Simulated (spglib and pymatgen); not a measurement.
**Ho(SiIr)$_{2}$ in P4/nmm**

Space group P4/nmm, origin choice 1 (No. 129); a = b = 4.0581 Å, c = 9.7568 Å, α = β = γ = 90.00°

| atom | site | symmetry | x | y | z |
|---|---|---|---|---|---|
| Ho | 2c | 4mm | 0.0000 | 0.5000 | 0.2524 |
| Si | 2b | -4m2 | 0.5000 | 0.5000 | 0.5000 |
| Si | 2c | 4mm | 0.5000 | 0.0000 | 0.1305 |
| Ir | 2a | -4m2 | 0.0000 | 0.0000 | 0.0000 |
| Ir | 2c | 4mm | 0.5000 | 0.0000 | 0.3702 |

Problem. Decompose the zone-centre vibrations into irreducible representations and say which are IR or Raman active.

Solution. Point group 4/mmm, 10 atoms in the primitive cell, 30 modes. Γ = 3A1g + 2B1g + 5Eg + 5A2u + 5Eu. Acoustic: A2u + Eu. IR active: 4A2u + 4Eu. Raman active: 3A1g + 2B1g + 5Eg. Silent: none. (Labels as in phonopy's character tables, standard setting.)

Problem. State what symmetry allows for the dielectric, piezoelectric and elastic tensors.

Solution. 
| Property | Result |
|---|---|
| Point group | 4/mmm |
| Centre of inversion | yes |
| Chiral (Sohncke) group | no |
| Spontaneous polarisation | forbidden |
| Dielectric tensor | 2 independent; non-zero ε11, ε22, ε33 |
| Piezoelectric tensor | all zero |
| Elastic tensor | 6 independent; non-zero C11, C12, C13, C22, C23, C33, C44, C55, C66 |

(Cartesian frame: a along x, b in the xy plane; Voigt indices.)

Coordinates from mp-1079197 of the Materials Project (computed, not measured). Worked out with spglib and pymatgen to 0.01 Å.
